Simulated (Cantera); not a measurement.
Predominance diagram of Li at 1250 K against the partial pressures of O₂ and F₂ (log10, bar). Standard-state values (1 bar) from the NASA 1993 polynomials, evaluated with Cantera. Candidates: Li(l), LiF(l), Li₂O(s). Only these pure phases compete in this equilibrium. Not in the tables: the peroxide.

Which phase is stable at these pairs, and which metal-bearing vapour leads over it? (-2, -13.2); (-9.7, -3.3); (-17.3, -26.4); (-24.9, -9.9); (-23.3, 0); (-11.2, -26.4); (-21.8, -16.5)


| log p(O₂) | log p(F₂) | phase | chief vapour | log p (bar) |
|---|---|---|---|---|
| -2 | -13.2 | LiF(l) | Li₂F₂ | -3.5 |
| -9.7 | -3.3 | LiF(l) | Li₂F₂ | -3.5 |
| -17.3 | -26.4 | LiF(l) | Li₂F₂ | -3.5 |
| -24.9 | -9.9 | LiF(l) | Li₂F₂ | -3.5 |
| -23.3 | 0 | LiF(l) | Li₂F₂ | -3.5 |
| -11.2 | -26.4 | LiF(l) | Li₂F₂ | -3.5 |
| -21.8 | -16.5 | LiF(l) | Li₂F₂ | -3.5 |
